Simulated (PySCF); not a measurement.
Constitutional and geometric isomers with formula C2H3NO. All species are isolated molecules in the gas phase. One relaxed conformer stands for each flexible species; it need not be the lowest. Strings in code marks are SMILES.

These are PySCF with M06-2X/def2-TZVP // B3LYP-D3(BJ)/def2-TZVP values and carry that method's errors. Delta-SCF ions had no search for a lower state. Excitations are Tamm–Dancoff values on a coarser integration grid. The basis has no diffuse functions, so Rydberg states are missing or too high.

| species | T1 excitation (TDA) (eV) | S1 excitation (TDA) (eV) | HOMO–LUMO gap (eV) | vertical ionisation energy (Delta-SCF) (eV) |
|---|---|---|---|---|
| `[H]/N=C1\CO1` | 5.66 | ___ | 10.87 | 10.72 |
| `N=C=CO` | 2.94 | 3.34 | 7.55 | ___ |
| `NC#CO` | 5.72 | 5.90 | ___ | ___ |
| `NC=C=O` | 3.08 | 3.35 | 7.98 | 9.44 |

**Question.** Some entries are withheld; supply them.

**Answer.** 
- `[H]/N=C1\CO1`, S1 excitation (TDA) (eV): 6.27
- `N=C=CO`, vertical ionisation energy (Delta-SCF) (eV): 8.81
- `NC#CO`, HOMO–LUMO gap (eV): 8.79
- `NC#CO`, vertical ionisation energy (Delta-SCF) (eV): 8.81
